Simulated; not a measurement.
Input (r2SCAN/def2-TZVPD):

Input for the program:
```yaml
crystal:
  periodic: [false, false, false]
  atoms:
    - {symbol: N, position_ang: [-0.00000000, -0.00000000, -1.84027993]}
    - {symbol: C, position_ang: [-0.00000000, -0.00000000, -0.68801003]}
    - {symbol: C, position_ang: [0.00000000, 0.00000000, 0.68801003]}
    - {symbol: N, position_ang: [0.00000000, 0.00000000, 1.84027993]}
basis:
  gaussian:
    orbitals: def2-TZVPD
hamiltonian:
  xc: {name: r2SCAN}
output: {forces: true}
```

End of the output:

```
mean field: 0.46 GiB planned
mean field evaluation 1: about -5046.2161 eV, gradient 5.0e1 eV
mean field evaluation 2: about -5036.5874 eV, gradient 8.4e1 eV
mean field evaluation 4: about -5051.0210 eV, gradient 1.1e0 eV
mean field evaluation 8: about -5051.0233 eV, gradient 2.7e-2 eV
mean field evaluation 16: about -5051.0233 eV, gradient 4.1e-5 eV
mean field -5051.02328255 eV, -185.6216819272 hartree, gradient 4.1e-5 eV, S^2 0.000000; 0 other end points of the search recorded, 0 dependent functions left out
the calculation of the forces begins
reference -5051.02329280 eV, -185.6216823039 hartree; 13, 13 occupied and 135, 135 virtual orbitals, 706 factors
Total energy: -5051.02329280 eV, -185.6216823039 hartree
Atom 0 at    -0.000000    -0.000000    -1.840280 Å, force    -0.000000    -0.000000    -0.607443 eV/Å
Atom 1 at    -0.000000    -0.000000    -0.688010 Å, force     0.000000     0.000000     0.888815 eV/Å
Atom 2 at     0.000000     0.000000     0.688010 Å, force     0.000000     0.000000    -0.888815 eV/Å
Atom 3 at     0.000000     0.000000     1.840280 Å, force    -0.000000    -0.000000     0.607443 eV/Å
Dipole moment:     0.000000     0.000000    -0.000000 e Å
```
